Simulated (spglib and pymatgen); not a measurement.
PrY structure problem

A powder of PrY is trigonal.

Simulated powder pattern, Cu Kα, λ = 1.54184 Å (kinematic, ideal powder, no thermal factors, no anomalous dispersion; the 18 strongest lines at most, above 1 %, up to 2θ = 90°):

```
2θ (°)  I/Imax (%)
------  ----------
4.95           9.5
9.90           7.5
28.12           47
30.01           49
31.00          100
32.62           91
38.95           17
44.10           15
49.39           37
52.85           21
56.00           20
58.88           43
59.46           15
60.45           15
77.87          7.5
80.85           13
81.71           13
83.41           16
```

Assign Miller indices and find the cell.

Centring R, a = 3.691 Å, b = 3.691 Å, c = 53.596 Å, α = 90.00°, β = 90.00°, γ = 120.00°. Lines: 4.95° (0003), 9.90° (0006), 28.12° (0 1 -1 2), 30.01° (0 0 0 18), 31.00° (0 1 -1 8), 32.62° (1 0 -1 10), 38.95° (1 0 -1 16), 44.10° (0 1 -1 20), 49.39° (1 1 -2 0), 52.85° (0 1 -1 26), 56.00° (1 0 -1 28), 58.88° (1 1 -2 18), 59.46° (2 0 -2 8), 60.45° (0 2 -2 10), 77.87° (0 2 -2 28), 80.85° (1 2 -3 8), 81.71° (2 1 -3 10), 83.41° (1 1 -2 36). The structure behind the pattern has space group R3m, hexagonal axes (No. 160); the lines alone need not fix it.

The structure is the DFT-relaxed one (GGA, GGA+U or r2SCAN) of Materials Project entry mp-1219744. (spglib and pymatgen; tolerance 0.01 Å.)
